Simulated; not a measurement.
C2H2, SMILES `[C]=C` (charge 0, multiplicity 1).

The numbers are results of frozen-core full CI/6-31g // B3LYP-D3(BJ)/def2-TZVP, not measurements.

Input for the program:
```yaml
crystal:
  periodic: [false, false, false]
  atoms:
    - { symbol: C, position_ang: [1.241625, -0.066911, -0.028246] }
    - { symbol: C, position_ang: [-0.047044, 0.001954, 0.001064] }
    - { symbol: H, position_ang: [-0.649174, -0.903359, 0.007925] }
    - { symbol: H, position_ang: [-0.545408, 0.968315, 0.019258] }
basis:
  gaussian: { orbitals: "6-31g" }
correlation:
  method: fci
```

Output:

```
Functional definition: HF
510 factors; integrals over basis functions are off by at most 6.3e-8 eV
mean field evaluation 1: about -2087.1440 eV, gradient 1.6e1 eV
mean field evaluation 2: about -2087.1486 eV, gradient 1.6e1 eV
mean field evaluation 4: about -2088.0421 eV, gradient 2.2e0 eV
mean field evaluation 8: about -2088.0646 eV, gradient 2.7e-5 eV
mean field -2088.06428477 eV, -76.7349471246 hartree, gradient 2.3e-6 eV, S^2 0.000000; 0 other end points of the search recorded, 0 dependent functions left out; unrestricted orbitals would lower it
mean field evaluation 16: about -2088.0078 eV, gradient 2.3e0 eV
2 core orbitals not correlated
reference -2088.06428477 eV, -76.7349471246 hartree; 5, 5 occupied and 15, 15 virtual orbitals, 510 factors
state -2093.09443427 eV, -76.9198017090 hartree
Total energy: -2093.09443427 eV, -76.9198017090 hartree
```
